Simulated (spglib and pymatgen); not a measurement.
An unreduced description of a crystal follows.

```xyz
28
Lattice="0.0000 -7.4328 0.0000 -12.7074 7.4328 -5.9278 12.7074 0.0000 0.0000" Properties=species:S:1:pos:R:3 pbc="T T T"
Mg    -1.4681     3.7466    -3.2677
Mg     1.4741    -1.8280    -0.3502
Mg     4.8856    -3.6862    -0.3037
Mg     1.9435     1.8884    -3.3141
Mg     4.8856     0.0302    -0.3037
Mg    -1.4681     0.0302    -3.2677
Mg     8.2971    -5.5444    -0.2573
Mg    -4.8796    -1.8280    -3.2212
S     -0.2953     1.8884    -4.6857
S      4.0581     1.8884    -1.8547
S      6.9959    -3.8679    -1.8077
S     -0.6406     5.6048    -4.8186
S     -9.9321    -0.1515    -4.7276
S      0.6422     0.2118    -1.7637
S     -2.6408    -1.8280    -1.8496
S     -3.5784     3.9282    -4.7716
S      3.7128    -1.8280    -1.7218
S     -6.9943     5.6048    -4.6806
S     -2.2956     1.8884    -1.7167
S      0.6422    -3.8679    -1.7637
S     -9.9321     3.9282    -4.7276
S     -3.5784    -0.1515    -4.7716
S      6.9959     0.2118    -1.8077
S     -6.6490     1.8884    -4.8135
Si    -2.6039     5.6048    -5.6747
Si     3.7498    -1.8280    -3.8245
Si     6.0214     1.8884    -2.7108
Si    -0.3323    -5.5444    -0.8606
```

**Question.** Find the space group, the conventional cell and the occupied Wyckoff positions.

**Answer.** Orthorhombic, point group mmm, Pearson symbol oP28; the primitive cell holds 28 atoms. Sites, in one of the equivalent choices of origin:

Space group Pnma (No. 62); a = 12.707 Å, b = 7.433 Å, c = 5.928 Å, α = β = γ = 90.00°

```tsv
atom	site	symmetry	x	y	z
Mg	4a	-1	0.0000	0.0000	0.0000
Mg	4c	.m.	0.2315	0.2500	0.5078
Si	4c	.m.	0.4106	0.2500	0.0939
S	4c	.m.	0.0923	0.7500	0.2392
S	4c	.m.	0.0651	0.2500	0.2616
S	8d	1	0.3339	0.0244	0.2463
```

Structure: Materials Project mp-1193963, relaxed with DFT. Worked out with spglib and pymatgen to 0.01 Å.
